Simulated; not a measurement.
DFT, PBE, plane waves, the program's default PAW files: cubic fluorite HfO2, atoms displaced (Hf32O64), 96 atoms. Basis and mesh were picked for this test and aren't claimed converged.

```yaml
cell: 10.16, 10.16, 10.16 Å; 90, 90, 90°
distance_to_the_nearest_atom: 2.09 to 2.20 Å
task: single point
k mesh: 1×1×1
hamiltonian.xc: pbe
kind_of_files: paw
scf.occupations.method: fixed
output.forces: true
memory maximum (--max-ram): 200GiB
accuracy: medium (default)
basis.precision: auto (default)
basis.xc_grid: 2 (default)
scf.eigensolver.kind: auto (default)
scf.mixing.algorithm: auto (default)
scf.mixing.preconditioner: auto (default)
scf.convergence.dr2_threshold: 1e-06 (default)
scf.lower_state_search: light (default)
k-points after symmetry: 1
bands_at_the_start: 730
electrons: 1216
plane waves at Γ: 20377
cutoff (eV): 420
FFT grid: 72×72×72
symmetry_operations: 1
```

Machine: one whole node, Arm Neoverse V2, 96 cores on 1 socket, no SMT, 1 L3 cache group.

Wall times, medians of two to five repeats, each run alone on the node (launch to exit). Processes are pinned to neighbouring cores unless said otherwise. Build: release build for Arm (Neoverse V2), one process with threads. Other compilers and libraries give other times. Scratch files lie in a memory file system. The time of a restarted run leaves out the earlier run that it starts from.

All on 16 threads. Base settings, kept where nothing else is said: earlier_run = none (default) (scf.initial_density.chi_scale, scf.initial_density.normalization, checkpoint.read, checkpoint.density_extrapolation not set). The settings tried:
- scf.initial_density.chi_scale = 0.1
- checkpoint.read = first.ck, earlier_run = first_atom_moved_ang=0.03 orbitals_saved=false
- scf.initial_density.chi_scale = 0, scf.initial_density.normalization = cell
- checkpoint.read = first.ck, earlier_run = first_atom_moved_ang=0.03 orbitals_saved=true, checkpoint.density_extrapolation = none
- checkpoint.read = first.ck, earlier_run = first_atom_moved_ang=0.1 orbitals_saved=false
- checkpoint.read = first.ck, earlier_run = first_atom_moved_ang=0.1 orbitals_saved=false, checkpoint.density_extrapolation = none
- the base settings
- checkpoint.read = first.ck, earlier_run = first_atom_moved_ang=0 orbitals_saved=false hamiltonian.xc=lda
- checkpoint.read = first.ck, earlier_run = first_atom_moved_ang=0 orbitals_saved=false scf.convergence.dr2_threshold=0.001
- checkpoint.read = first.ck, earlier_run = first_atom_moved_ang=0.1 orbitals_saved=false, checkpoint.density_extrapolation = follow_atoms
- checkpoint.read = first.ck, earlier_run = first_atom_moved_ang=0.3 orbitals_saved=false
- checkpoint.read = first.ck, earlier_run = first_atom_moved_ang=0 orbitals_saved=true scf.convergence.dr2_threshold=0.001

Q: Which setting needs the fewest SCF iterations (all cycles of the run, searches included), and is it also the fastest?

A: Fewest SCF iterations (all cycles of the run, searches included): checkpoint.read = first.ck, earlier_run = first_atom_moved_ang=0 orbitals_saved=false scf.convergence.dr2_threshold=0.001 (5); checkpoint.read = first.ck, earlier_run = first_atom_moved_ang=0 orbitals_saved=true scf.convergence.dr2_threshold=0.001 (5). Shortest time: checkpoint.read = first.ck, earlier_run = first_atom_moved_ang=0 orbitals_saved=true scf.convergence.dr2_threshold=0.001, 4.5 s. All converged.

| setting | SCF iterations (all cycles of the run, searches included) | applications of H to a band | wall time |
|---|---|---|---|
| checkpoint.read = first.ck, earlier_run = first_atom_moved_ang=0 orbitals_saved=true scf.convergence.dr2_threshold=0.001 | 5 | 8153 | 4.5 s |
| checkpoint.read = first.ck, earlier_run = first_atom_moved_ang=0 orbitals_saved=false scf.convergence.dr2_threshold=0.001 | 5 | 10483 | 5.3 s |
| the base settings | 8 | 11874 | 6.0 s |
| checkpoint.read = first.ck, earlier_run = first_atom_moved_ang=0.03 orbitals_saved=false | 7 | 12929 | 6.3 s |
| checkpoint.read = first.ck, earlier_run = first_atom_moved_ang=0.3 orbitals_saved=false | 9 | 14663 | 7.0 s |
| checkpoint.read = first.ck, earlier_run = first_atom_moved_ang=0.1 orbitals_saved=false, checkpoint.density_extrapolation = follow_atoms | 9 | 15515 | 7.1 s |
| checkpoint.read = first.ck, earlier_run = first_atom_moved_ang=0.1 orbitals_saved=false | 9 | 15515 | 7.1 s |
| scf.initial_density.chi_scale = 0.1 | 11 | 15857 | 7.4 s |
| checkpoint.read = first.ck, earlier_run = first_atom_moved_ang=0 orbitals_saved=false hamiltonian.xc=lda | 11 | 17050 | 7.9 s |
| scf.initial_density.chi_scale = 0, scf.initial_density.normalization = cell | 12 | 16807 | 8.0 s |
| checkpoint.read = first.ck, earlier_run = first_atom_moved_ang=0.03 orbitals_saved=true, checkpoint.density_extrapolation = none | 12 | 18761 | 8.8 s |
| checkpoint.read = first.ck, earlier_run = first_atom_moved_ang=0.1 orbitals_saved=false, checkpoint.density_extrapolation = none | 14 | 27210 | 12 s |

Keys are those of the program.
